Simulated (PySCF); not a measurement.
Gas-phase reaction: 2 GeF2 + F2 = 2 GeF3

Energies from PySCF (xtb for GFN2), thermal terms from the rigid-rotor harmonic-oscillator model, ideal gas at 1 bar. † marks an energy on the PBE0/def2-TZVP geometry and frequencies; other levels use their own. MP2 and CCSD(T) freeze the core. 6-31G* has spherical d functions here. Open shells (unrestricted): GeF3 (multiplicity 2); the rest are closed-shell singlets. GFN2 has no spin-polarisation term. B3LYP is the form with VWN-RPA correlation. Ge: all electrons, no relativistic terms. GeF3: computed as isolated molecules; such fragments, hydroxides, amides, oligomers or adducts are transient or little studied in the gas. MP2 isn't extrapolated to the basis-set limit. CCSD(T) isn't extrapolated to the basis-set limit.

```csv
level,"ΔH°(298 K), kJ"
B3LYP/6-31G*,___
BLYP/def2-TZVP†,___
CCSD(T)/def2-SVP†,-435
GFN2-xTB,-148
M06-2X/def2-TZVP†,___
MP2/def2-SVP†,-495
PBE/def2-TZVP†,___
ωB97X-V/def2-TZVP†,-443
```

Task: What belongs in the gaps?

Result: 
- B3LYP/6-31G*, ΔH°(298 K), kJ: -391
- BLYP/def2-TZVP†, ΔH°(298 K), kJ: -369
- M06-2X/def2-TZVP†, ΔH°(298 K), kJ: -513
- PBE/def2-TZVP†, ΔH°(298 K), kJ: -406
